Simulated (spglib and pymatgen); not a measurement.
Total pair distribution g(r) of the ideal crystal, all pairs weighted alike, broadened by a Gaussian of σ = 0.08 Å:

```csv
r (Å),g(r)
2.0,0.00
2.1,0.02
2.2,0.54
2.3,2.80
2.4,3.07
2.5,0.71
2.6,0.03
2.7,0.00
2.8,0.00
2.9,0.01
3.0,0.17
3.1,0.92
3.2,2.50
3.3,4.68
3.4,4.05
3.5,1.60
3.6,0.41
3.7,0.05
3.8,0.01
3.9,0.15
4.0,1.04
4.1,1.51
4.2,0.49
4.3,0.22
4.4,0.34
4.5,0.18
4.6,0.64
4.7,1.61
4.8,0.89
4.9,0.20
5.0,0.59
5.1,1.29
5.2,1.34
5.3,1.34
5.4,1.42
5.5,1.22
5.6,1.13
5.7,2.35
5.8,2.67
5.9,1.29
6.0,0.70
```

### Question
Pick the candidate that matches the pair distribution.
(A) HfSiO4, I4₁/amd, origin choice 1 (No. 141), a = b = 6.5534 Å, c = 5.9645 Å, α = β = γ = 90.00°
(B) CaGaSi, P-6m2 (No. 187), a = b = 4.1079 Å, c = 4.4085 Å, α = β = 90.00°, γ = 120.00°
(C) Cr2SiO4, Fddd, origin choice 1 (No. 70), a = 5.6545 Å, b = 9.8672 Å, c = 11.2222 Å, α = β = γ = 90.00°
(D) Ca3SiO, Imma (No. 74), a = 6.6504 Å, b = 9.4098 Å, c = 6.6695 Å, α = β = γ = 90.00°

### Answer
D, Ca3SiO, Imma (No. 74), a = 6.6504 Å, b = 9.4098 Å, c = 6.6695 Å, α = β = γ = 90.00°

Other candidates: Cr2SiO4, DFT-relaxed, Materials Project mp-18800; HfSiO4, DFT-relaxed, Materials Project mp-4609; CaGaSi, DFT-relaxed, Materials Project mp-1227042.

Coordinates from mp-1205330 of the Materials Project (computed, not measured). Analysis: spglib and pymatgen, 0.01 Å.
